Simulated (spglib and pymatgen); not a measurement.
The cell below is in an arbitrary setting: basis, origin, orientation and order of atoms are not standard.

```xyz
2
Lattice="-3.5313 0.6430 -3.3005 -3.5426 3.2484 0.8212 2.2609 2.0649 1.5853" Properties=species:S:1:pos:R:3 pbc="T T T"
Gd    -1.5658     1.5913    -0.4080
Rh    -2.2067     4.2479     0.7953
```

**Question.** Find the space group, the conventional cell and the occupied Wyckoff positions.

**Answer.** Cubic, point group m-3m, Pearson symbol cP2, CsCl type structure; the primitive cell holds 2 atoms. Sites, in one of the equivalent choices of origin:

Space group Pm-3m (No. 221); a = b = c = 3.4480 Å, α = β = γ = 90.00°

| atom | site | symmetry | x | y | z |
|---|---|---|---|---|---|
| Gd | 1a | m-3m | 0.0000 | 0.0000 | 0.0000 |
| Rh | 1b | m-3m | 0.5000 | 0.5000 | 0.5000 |

The structure is the DFT-relaxed one (GGA, GGA+U or r2SCAN) of Materials Project entry mp-1742. (spglib and pymatgen; tolerance 0.01 Å.)
